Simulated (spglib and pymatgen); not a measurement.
```cif
data_O6Ru2Sr
_chemical_formula_sum 'Sr1 Ru2 O6'
_space_group_name_H-M_alt 'P-31m'
_space_group_IT_number 162
_space_group_name_Hall '-P 3 2'
_cell_length_a 5.22395
_cell_length_b 5.22395
_cell_length_c 5.24520
_cell_angle_alpha 90.000
_cell_angle_beta 90.000
_cell_angle_gamma 120.000
loop_
_atom_site_label
_atom_site_type_symbol
_atom_site_symmetry_multiplicity
_atom_site_Wyckoff_symbol
_atom_site_fract_x
_atom_site_fract_y
_atom_site_fract_z
_atom_site_occupancy
Sr1 Sr 1 a 0.00000 0.00000 0.00000 1
Ru1 Ru 2 d 0.33333 0.66667 0.50000 1
O1 O 6 k 0.37946 0.37946 0.29912 1
```

### Question
List the strongest reflections for neutron radiation (λ = 1.5401 Å).

### Answer
Simulated powder pattern, neutron, λ = 1.5401 Å (kinematic, ideal powder, no thermal factors, coherent scattering alone; the 30 strongest lines at most, above 1 %, up to 2θ = 90°):

| 2θ (°) | d (Å) | I/Imax (%) | hkl |
|---|---|---|---|
| 16.88 | 5.245 | 27 | (0001) |
| 19.60 | 4.524 | 5.4 | (1 0 -1 0) |
| 25.98 | 3.426 | 55 | (1 0 -1 1) |
| 34.29 | 2.612 | 1.6 | (1 1 -2 0) |
| 38.46 | 2.338 | 74 | (2 -1 -1 1)+(1 1 -2 1) |
| 39.68 | 2.269 | 1.9 | (1 0 -1 2) |
| 39.81 | 2.262 | 8.4 | (2 0 -2 0) |
| 43.52 | 2.077 | 8.8 | (2 0 -2 1) |
| 49.18 | 1.851 | 100 | (2 -1 -1 2)+(1 1 -2 2) |
| 52.26 | 1.748 | 4.5 | (0003) |
| 53.43 | 1.713 | 6.8 | (2 0 -2 2) |
| 56.35 | 1.631 | 5.4 | (1 0 -1 3) |
| 56.54 | 1.626 | 38 | (3 -1 -2 1)+(2 1 -3 1) |
| 61.41 | 1.508 | 56 | (3 0 -3 0) |
| 64.01 | 1.453 | 31 | (1 1 -2 3)+(2 -1 -1 3) |
| 64.19 | 1.449 | 11 | (3 0 -3 1) |
| 65.04 | 1.432 | 4.7 | (2 1 -3 2)+(3 -1 -2 2) |
| 67.65 | 1.383 | 25 | (2 0 -2 3) |
| 71.92 | 1.311 | 7.0 | (0004) |
| 72.26 | 1.306 | 2.3 | (2 2 -4 0) |
| 74.84 | 1.267 | 17 | (2 2 -4 1)+(4 -2 -2 1) |
| 75.72 | 1.255 | 5.8 | (3 1 -4 0) |
| 78.09 | 1.222 | 18 | (2 1 -3 3)+(3 -1 -2 3) |
| 78.25 | 1.220 | 44 | (3 1 -4 1)+(4 -1 -3 1) |
| 82.16 | 1.172 | 31 | (1 1 -2 4)+(2 -1 -1 4) |
| 82.40 | 1.169 | 35 | (2 2 -4 2)+(4 -2 -2 2) |
| 84.81 | 1.142 | 6.6 | (3 0 -3 3) |
| 85.74 | 1.132 | 14 | (4 -1 -3 2)+(3 1 -4 2) |
| 85.82 | 1.131 | 2.1 | (4 0 -4 0) |
| 88.29 | 1.106 | 9.7 | (4 0 -4 1) |

The structure is the DFT-relaxed one (GGA, GGA+U or r2SCAN) of Materials Project entry mp-1079784. By spglib and pymatgen, symprec 0.01 Å.
